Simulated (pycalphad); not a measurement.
All values are pycalphad results on the COST 507 light-alloy database (1999) (1 atm), not direct measurements. The data set is of 1999 and partly superseded. Not assessed as a whole: an extrapolation from subsystems, which can miss ternary compounds. Amounts are mole fractions of atoms.

**Question.** Give the equilibrium state of Mg-9.61Al-0.99Cu-7.36Li (at.%) at 327 °C.

**Answer.** HCP_A3, fraction 0.882, with 4.6 Al, <0.01 Cu, 4.7 Li at.%; ALLI, fraction 0.066, with 49.3 Al, no Cu, 49.0 Li at.%; QPHASE, fraction 0.053, with 43.8 Al, 18.8 Cu, no Li at.%.

**Question.** Give the equilibrium state of Mg-9.61Al-0.99Cu-7.36Li (at.%) at 502 °C.

**Answer.** 
```
T = 775.00 K, P = 101325 Pa, N = 1 mol of atoms
G = -35944 J/mol, H = 14869 J/mol, S = 65.57 J/(mol K)  (SER reference)
chemical potentials (J/mol): Mg -32925, Al -43562, Cu -77238, Li -54093
phase             fraction      x(Mg)      x(Al)      x(Cu)      x(Li)
HCP_A3              0.6186     0.8933     0.0446   3.59e-05     0.0620
LIQUID              0.3814     0.7021     0.1796     0.0259     0.0924
```

Database names, with the compositions (at.%) that they take in these runs: QPHASE: Al 44 Mg 37 Cu 19; ALLI: Al 49 Li 49 Mg 0-2. HCP_A3 is hcp. An entry "none" or "no" means that the model of the phase leaves that element out.
